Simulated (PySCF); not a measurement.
Gas-phase reaction: 2 B + 3 C2H6 = 2 B(CH3)3

Method: PySCF energies plus ideal-gas RRHO corrections (1 bar). † marks an energy on the PBE0/def2-TZVP geometry and frequencies; other levels use their own. Open shells (unrestricted): B (multiplicity 2, electronic degeneracy 6); the rest are closed-shell singlets. Spin-orbit splitting is ignored; it lowers the true energy and changes the entropy of B. Methyl groups turn as free rotors in B(CH3)3. The harmonic model lacks anharmonicity and excited electronic states, which grow with temperature; levels with a mode under 35 cm⁻¹ are left out. Internal rotation in C2H6 is treated as a harmonic vibration of one conformer, which makes the entropy rough.

ΔH° and ΔS° at 298 K: BLYP/def2-TZVP† -1095 kJ, -355 J/K; HF/def2-TZVP† -927 kJ, -355 J/K; PBE/def2-SVP -1194 kJ, -354 J/K; LDA/def2-TZVP† -1326 kJ, -355 J/K; ωB97M-V/def2-TZVP† -1156 kJ, -355 J/K.

Problem. With the heat capacities included, give log10 K (1 bar) at 600, 800, 1200, 1400, 1800 K from BLYP/def2-TZVP†, HF/def2-TZVP†, PBE/def2-SVP, LDA/def2-TZVP†, ωB97M-V/def2-TZVP†.

Solution. 
```
T (K)  BLYP/def2-TZVP†  HF/def2-TZVP†  PBE/def2-SVP  LDA/def2-TZVP†  ωB97M-V/def2-TZVP†
-----  ---------------  -------------  ------------  --------------  ------------------
600               76.8           62.1          85.4            96.9                82.0
800               52.9           42.0          59.5            68.0                56.9
1200              29.2           21.8          33.6            39.2                31.8
1400              22.4           16.1          26.2            31.0                24.6
1800              13.3            8.5          16.3            20.0                15.1
```
